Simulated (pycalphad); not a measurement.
Computed with pycalphad from the COST 507 light-alloy database (1999), at 1 atm. These are 1990s assessments: newer ones move some temperatures and phases. Phase fractions are per mole of atoms.

**Question.** Give the equilibrium state of Sn-6.43Al (at.%) at 575 K.

**Answer.** LIQUID, fraction 0.980, with 4.6 Al at.%; FCC_A1, fraction 0.020, with 99.99 Al at.%.

**Question.** Give the equilibrium state of Sn-6.43Al (at.%) at 350 K.

**Answer.** 
```
T = 350.00 K, P = 101325 Pa, N = 1 mol of atoms
G = -17516 J/mol, H = 1430 J/mol, S = 54.13 J/(mol K)  (SER reference)
chemical potentials (J/mol): Sn -18031, Al -10010
phase             fraction      x(Sn)      x(Al)
BCT_A5              0.9364     0.9992   0.000769
FCC_A1              0.0636   1.98e-07     1.0000
```

FCC_A1 is fcc; BCT_A5 is bct (Sn).
